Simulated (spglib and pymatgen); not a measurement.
Space group Pnna (No. 52); a = 7.7186 Å, b = 10.3619 Å, c = 10.3090 Å, α = 90.00°, β = 90.00°, γ = 90.00°

```json
[
 {"atom": "K", "site": "4d", "symmetry": "2..", "x": "0.3249", "y": "0.2500", "z": "0.2500"},
 {"atom": "Fe", "site": "4c", "symmetry": "..2", "x": "0.7500", "y": "0.0000", "z": "0.1808"},
 {"atom": "Br", "site": "8e", "symmetry": "1", "x": "0.6672", "y": "0.1767", "z": "0.0529"},
 {"atom": "Br", "site": "8e", "symmetry": "1", "x": "0.4902", "y": "0.0458", "z": "0.6864"}
]
```

What layers does a cut along (011) meet, and what is the surface unit cell?

Surface mesh 7.719 Å × 14.617 Å, angle 90.0°, area 112.82 Å². The stacking repeats (up to a lateral shift) every 7.308 Å. Layers (atoms within 0.1 Å grouped), per mesh:

```tsv
layer	height (Å)	atoms	formal charge	gap to next (Å)
1	0.00	Br2	-2	0.67
2	0.67	Br2	-2	0.28
3	0.95	Br2	-2	0.36
4	1.30	Fe2	+6	0.42
5	1.72	Br2	-2	0.90
6	2.63	K2	+2	0.90
7	3.53	Br2	-2	0.42
8	3.95	Fe2	+6	0.36
9	4.30	Br2	-2	0.28
10	4.58	Br2	-2	0.67
11	5.25	Br2	-2	1.03
12	6.28	K2	+2	1.03
```

With formal charges K +1, Fe +3, Br -1: every repeat unit of whole layers carries a dipole, Tasker type III (polar); the ideal cut needs charge compensation.

Structure: Materials Project mp-1211520, relaxed with DFT. Worked out with spglib and pymatgen to 0.01 Å.
